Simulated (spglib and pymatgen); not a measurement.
# Dy$_{3}$GaNiSe$_{7}$: a form to analyse

```
Dy3GaNiSe7
1.0
    9.98627     0.00000     0.00000
   -4.99314     8.64836     0.00000
    0.00000     0.00000     6.49785
Dy Ga Ni Se
6 2 2 14
Direct
  0.15959   0.37413   0.82179
  0.78546   0.15959   0.32179
  0.62587   0.78546   0.82179
  0.84041   0.62587   0.32179
  0.21454   0.84041   0.82179
  0.37413   0.21454   0.32179
  0.66667   0.33333   0.89640
  0.33333   0.66667   0.39640
  0.00000   0.00000   0.49685
  0.00000   0.00000   0.99685
  0.43826   0.52003   0.55533
  0.91823   0.43826   0.05533
  0.47997   0.91823   0.55533
  0.56174   0.47997   0.05533
  0.08177   0.56174   0.55533
  0.52003   0.08177   0.05533
  0.66667   0.33333   0.52615
  0.33333   0.66667   0.02615
  0.86929   0.10411   0.73115
  0.76518   0.86929   0.23115
  0.89589   0.76518   0.73115
  0.13071   0.89589   0.23115
  0.23482   0.13071   0.73115
  0.10411   0.23482   0.23115
```

Problem. Give the reciprocal lattice vectors (with 2π) and the volume of the Brillouin zone.

Solution. rows in 1/Å:
```
0.6292  0.3633  0.0000
0.0000  0.7265  0.0000
0.0000  0.0000  0.9670
```

Zone volume 0.4420 Å⁻³.

Problem. How many irreducible k-points remain of a Γ-centred 5×5×7 mesh, with time reversal?

Solution. 20 of 175.

Problem. Give a standard band path and its points in this reciprocal basis.

Solution. This is not unique; one that fits is the path of Hinuma et al. (seekpath, lattice type hP2): Γ–M, M–K, K–Γ, Γ–A, A–L, L–H, H–A, L–M, H–K.

```
point      k1      k2      k3
-----  ------  ------  ------
Γ      0.0000  0.0000  0.0000
M      0.5000  0.0000  0.0000
K      0.3333  0.3333  0.0000
A      0.0000  0.0000  0.5000
L      0.5000  0.0000  0.5000
H      0.3333  0.3333  0.5000
```

The structure is the DFT-relaxed one (GGA, GGA+U or r2SCAN) of Materials Project entry mp-1191327. Analysis: spglib and pymatgen, 0.01 Å.
